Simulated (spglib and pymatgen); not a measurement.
Consider the following.

```
CELL_PARAMETERS angstrom
      5.90671     0.00000     0.00000
      0.00000     6.00732     0.00000
     -5.89273     0.00000     8.40828
ATOMIC_POSITIONS crystal
  Sr 0.75989 0.54089 0.75024
  Sr 0.24011 0.45911 0.24976
  Sr 0.24011 0.04089 0.74976
  Sr 0.75989 0.95911 0.25024
  Lu 0.50000 0.50000 0.00000
  Lu 0.50000 0.00000 0.50000
  Bi 0.00000 0.00000 0.00000
  Bi 0.00000 0.50000 0.50000
  O  0.75635 0.29446 0.54572
  O  0.24365 0.70554 0.45428
  O  0.24365 0.79446 0.95428
  O  0.75635 0.20554 0.04572
  O  0.84349 0.78887 0.54638
  O  0.15651 0.21113 0.45362
  O  0.15651 0.28887 0.95362
  O  0.84349 0.71113 0.04638
  O  0.66665 0.97131 0.75345
  O  0.33335 0.02869 0.24655
  O  0.33335 0.47131 0.74655
  O  0.66665 0.52869 0.25345
```

Q: Find the space group, the conventional cell and the occupied Wyckoff positions.

A: Monoclinic, point group 2/m, Pearson symbol mP20; the primitive cell holds 20 atoms. Sites, in one of the equivalent choices of origin:

Space group P2₁/c (No. 14); a = 5.9067 Å, b = 6.0073 Å, c = 10.2676 Å, α = γ = 90.00°, β = 125.02°

```
atom  site  symmetry       x       y       z
----  ----  --------  ------  ------  ------
Sr      4e         1  0.2401  0.4591  0.2498
Lu      2d        -1  0.5000  0.0000  0.5000
Bi      2a        -1  0.0000  0.0000  0.0000
O       4e         1  0.7564  0.2055  0.0457
O       4e         1  0.1565  0.2111  0.4536
O       4e         1  0.3333  0.0287  0.2465
```

Structure: Materials Project mp-23100, relaxed with DFT. Analysis: spglib and pymatgen, 0.01 Å.
